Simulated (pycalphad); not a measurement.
An equivalent pycalphad script:

```python
from pycalphad import Database, equilibrium, calculate, variables as v
import numpy as np
db = Database('COST507.tdb')
comps = ['MG', 'CU', 'VA']
phases = ['CUMG2', 'FCC_A1', 'HCP_A3', 'LAVES_C15', 'LIQUID']
eq = equilibrium(db, comps, phases, {v.X('CU'): 0.613, v.T: np.arange(1600, 349, -50), v.P: 101325, v.N: 1}, output=['HM', 'SM'])
```

Source of the numbers: pycalphad with the COST 507 light-alloy database (1999); pressure 1 atm. No gas phase is included, though pure Mg would boil below 1327 °C. These are 1990s assessments: newer ones move some temperatures and phases. Phase fractions are per mole of atoms. Kinetics are ignored, which matters at the lower temperatures.

Results at three of the temperatures:

```
T = 1200.00 K, P = 101325 Pa, N = 1 mol of atoms
G = -74658 J/mol, H = 27744 J/mol, S = 85.33 J/(mol K)  (SER reference)
chemical potentials (J/mol): Mg -82491, Cu -69713
phase             fraction      x(Mg)      x(Cu)
LIQUID              1.0000     0.3870     0.6130
```

```
T = 800.00 K, P = 101325 Pa, N = 1 mol of atoms
G = -45166 J/mol, H = 3163 J/mol, S = 60.41 J/(mol K)  (SER reference)
chemical potentials (J/mol): Mg -40086, Cu -48374
phase             fraction      x(Mg)      x(Cu)
LAVES_C15           0.8945     0.3540     0.6460
CUMG2               0.1055     0.6667     0.3333
```

```
T = 650.00 K, P = 101325 Pa, N = 1 mol of atoms
G = -36581 J/mol, H = -1502 J/mol, S = 53.97 J/(mol K)  (SER reference)
chemical potentials (J/mol): Mg -31969, Cu -39492
phase             fraction      x(Mg)      x(Cu)
LAVES_C15           0.8597     0.3413     0.6587
CUMG2               0.1403     0.6667     0.3333
```

Changes of the phase set, refined by bisection:

| T (°C) | phases above | phases below |
|---|---|---|
| 786.6 | liquid | LAVES_C15 + liquid |
| 552.3 | LAVES_C15 + liquid | CUMG2 + LAVES_C15 |

Database names, with the compositions (at.%) that they take in these runs: LAVES_C15: Cu 65-67 Mg 33-35; CUMG2: Mg 67 Cu 33.
